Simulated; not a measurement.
This cell was written in a non-standard basis with a shifted origin.

```cif
data_Mn2Si4
_chemical_formula_sum 'Mn2 Si4'
_space_group_name_H-M_alt 'P 1'
_space_group_IT_number 1
_cell_length_a 6.75526
_cell_length_b 6.75526
_cell_length_c 3.90015
_cell_angle_alpha 90.000
_cell_angle_beta 106.779
_cell_angle_gamma 33.557
loop_
_space_group_symop_operation_xyz
  'x, y, z'
loop_
_atom_site_label
_atom_site_type_symbol
_atom_site_fract_x
_atom_site_fract_y
_atom_site_fract_z
_atom_site_occupancy
Mn1 Mn 0.09282 0.09268 0.40123 1
Mn2 Mn 0.09282 0.59268 0.90123 1
Si1 Si 0.34282 0.71768 0.02623 1
Si2 Si 0.84282 0.46768 0.77623 1
Si3 Si 0.84282 0.96768 0.27623 1
Si4 Si 0.34282 0.21768 0.52623 1
```

Task: What is the symmetry of this crystal? Give space group, standard cell and sites.

Result: Cubic, point group m-3m, Pearson symbol cF12; the primitive cell holds 3 atoms. Sites, in one of the equivalent choices of origin:

Space group Fm-3m (No. 225); a = b = c = 5.5156 Å, α = β = γ = 90.00°

```tsv
atom	site	symmetry	x	y	z
Mn	4a	m-3m	0.0000	0.0000	0.0000
Si	8c	-43m	0.2500	0.2500	0.2500
```

Relaxed structure: PBE, magnetic, in a state not proven the lowest, no dispersion term. This is a model phase: the elements were set into a structure type, and it need not exist. (spglib and pymatgen; tolerance 0.01 Å.)
